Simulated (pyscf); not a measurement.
# Four-centre exchange: H₃Si–S–SiH₃ + HI -> H₃Si–I + H₃Si–SH

Gas phase, singlet surface, charge 0. Bonds broken: Si1–S2, I10–H11. Bonds formed: Si1–I10, S2–H11. Single points on ωB97X-D3(BJ)/def2-SVP structures (PySCF, gas phase).

Transition state (Å):

```xyz
11

Si    -2.4077     0.6274     0.0280
S     -0.8369    -0.9623     0.7896
Si     0.7898    -0.1710    -0.4695
H     -2.6836    -0.3984    -1.0509
H     -3.7082     0.7084     0.7285
H     -1.8235     1.7319    -0.7722
H      1.9932    -0.9699    -0.1358
H      0.3137    -0.4288    -1.8493
H      0.9294     1.2648    -0.1416
I     -1.3750     2.0757     2.2534
H     -0.4938    -0.2440     1.9048
```

One imaginary mode, 162i cm⁻¹; descent along it reached the two sides named, in the forms told below.

| bond | change | reactant side (Å) | saddle | product side |
|---|---|---|---|---|
| Si1–S2 | breaks | 2.154 | 2.361 | 3.5 |
| I10–H11 | breaks | 1.623 | 2.506 | 3.5 |
| Si1–I10 | forms | 4.1 | 2.8 | 2.436 |
| S2–H11 | forms | 2.471 | 1.370 | 1.345 |

Electronic energies relative to the separated reactants (kcal/mol):

```json
[
 {"level": "ωB97X-D3(BJ)/def2-TZVP", "barrier": "19.2", "reaction energy": "-6.0", "reverse barrier": "25.1"},
 {"level": "PBE/def2-TZVP", "barrier": "20.2", "reaction energy": "-5.2", "reverse barrier": "25.3"},
 {"level": "r²SCAN/def2-TZVP", "barrier": "21.2", "reaction energy": "-5.0", "reverse barrier": "26.1"},
 {"level": "B3LYP-D3(BJ)/def2-TZVP", "barrier": "20.3", "reaction energy": "-4.6", "reverse barrier": "25.0"},
 {"level": "PBE0-D3(BJ)/def2-TZVP", "barrier": "18.6", "reaction energy": "-4.9", "reverse barrier": "23.6"},
 {"level": "M06-2X/def2-TZVP", "barrier": "20.5", "reaction energy": "-6.1", "reverse barrier": "26.6"},
 {"level": "ωB97M-D3(BJ)/def2-TZVP", "barrier": "23.3", "reaction energy": "-4.5", "reverse barrier": "27.8"},
 {"level": "HF/def2-TZVP", "barrier": "36.4", "reaction energy": "-7.3", "reverse barrier": "43.7"}
]
```

With ωB97M-D3(BJ)/def2-TZVP energies and thermal terms (ideal gas, 1 atm, RRHO with modes under 100 cm⁻¹ raised to 100, one conformer, R ln 2 for chiral ones without a mode under 150 cm⁻¹), in kcal/mol:

```csv
T (K),ΔH‡,ΔG‡,ΔH,ΔG
298,24.4,34.9,-3.9,-4.8
600,24.4,45.6,-4.3,-5.5
900,24.6,56.1,-4.7,-6.0
1200,24.8,66.6,-5.1,-6.4
```

On the product side the descent ends in a complex (not fully relaxed), 4.1 kcal/mol under the separated species and 29.2 kcal/mol under the saddle at ωB97X-D3(BJ)/def2-TZVP. One saddle was located; it need not be the lowest between these sides. Elements past Kr carry the def2 core potentials, without spin-orbit coupling.
